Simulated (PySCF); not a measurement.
PySCF input:

```python
from pyscf import gto, scf, dft

mol = gto.M(
    atom='''
    B    -0.28913507    0.24781066    0.36912709
    F    -0.92344750   -0.54986262   -0.47887788
    O     1.02991167    0.46492650    0.35076032
    H     1.51740945   -0.00970168   -0.34181709
    ''',
    basis='def2-tzvpd',
    charge=0,
    spin=1,
    verbose=4,
)

mf = dft.UKS(mol, xc='m062x').density_fit(auxbasis='def2-universal-jkfit')
mf.grids.level = 4
mf.conv_tol = 1e-9
mf.max_cycle = 100
mf.max_memory = 1500
mf.kernel()
if not mf.converged:
    mf = mf.newton()
    mf.kernel(mf.make_rdm1())
for _ in range(2):
    mo, _, stable, _ = mf.stability(return_status=True)
    if stable:
        break
    mf.kernel(mf.make_rdm1(mo, mf.mo_occ))
mf.analyze()
```

Which total energy does the run end on?

-200.57191 Eh (M06-2X/def2-TZVPD).

It need not be the lowest isomer of its formula.
